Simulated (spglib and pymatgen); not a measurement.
**PrIn5Ir: one structure**

```
CELL_PARAMETERS angstrom
      4.69017     0.00000     0.00000
      0.00000     4.69017     0.00000
      0.00000     0.00000     7.59865
ATOMIC_POSITIONS crystal
  Pr 0.00000 0.00000 0.00000
  In 0.50000 0.50000 0.00000
  In 0.50000 0.00000 0.69434
  In 0.50000 0.00000 0.30566
  In 0.00000 0.50000 0.69434
  In 0.00000 0.50000 0.30566
  Ir 0.00000 0.00000 0.50000
```

Compute the reciprocal basis b1, b2, b3 (a_i·b_j = 2π δ_ij).

rows in 1/Å:
```
1.3396  0.0000  0.0000
0.0000  1.3396  0.0000
0.0000  0.0000  0.8269
```

Zone volume 1.484 Å⁻³.

Reduce the Γ-centred 6×6×4 Monkhorst–Pack mesh by symmetry and time reversal: how many points are left?

30 of 144.

The structure is the DFT-relaxed one (GGA, GGA+U or r2SCAN) of Materials Project entry mp-1078092. (spglib and pymatgen; tolerance 0.01 Å.)
